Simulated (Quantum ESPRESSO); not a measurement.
## LiCaH3: field gradients at the nuclei

```yaml
crystal:
  lattice:
    - [2.60557, 1.50432, 4.14244]
    - [-2.60557, 1.50432, 4.14244]
    - [0.00000, -3.00865, 4.14244]
  atoms:
    - { symbol: Li, position: [0.00000, 0.00000, 0.00000] }
    - { symbol: Li, position: [0.50000, 0.50000, 0.50000] }
    - { symbol: Ca, position: [0.25000, 0.25000, 0.25000] }
    - { symbol: Ca, position: [0.75000, 0.75000, 0.75000] }
    - { symbol: H, position: [0.69843, 0.80157, 0.25000] }
    - { symbol: H, position: [0.30157, 0.19843, 0.75000] }
    - { symbol: H, position: [0.25000, 0.69843, 0.80157] }
    - { symbol: H, position: [0.75000, 0.30157, 0.19843] }
    - { symbol: H, position: [0.80157, 0.25000, 0.69843] }
    - { symbol: H, position: [0.19843, 0.75000, 0.30157] }
```
Geometry: a computed entry of the Materials Project; it was not checked against measured cells. It is LiCaH3 in R-3c; whether this form has been observed was not checked. Stability against distortions was not tested.

Convention: |Vzz| is the largest principal value, η_Q = (Vxx − Vyy)/Vzz, |C_Q| = |eQVzz/h|. Cores are frozen. Against all-electron runs on small test molecules, this scheme's |Vzz| missed by −3 to +1 % on H. Ca had no test against all-electron runs.

Quadrupole moments taken as inputs (sizes, barn, from the tables of PySCF and pymatgen): ⁷Li 0.0401, ⁴³Ca 0.0408, ²H 0.00286.

Task: What do the calculations give at each independent site (field gradients by the PAW reconstruction of the field gradient on a scalar-relativistic PBE ground state (a modified build of Quantum ESPRESSO, JTH datasets), 30 Ha, k-mesh 5×5×5 through Γ)?

Result: 
```
site                         site symmetry  Vzz (a.u.)   η_Q       ∣C_Q∣ (MHz)
---------------------------  -------------  ----------  ----  ----------------
Li (atoms 1, 2)                         -3  under 0.02     –  under 0.19 (⁷Li)
Ca (atoms 3, 4)                         32       0.067  0.00       0.65 (⁴³Ca)
H (atoms 5, 6, 7, 8, 9, 10)              2       0.021  0.33        0.014 (²H)
```
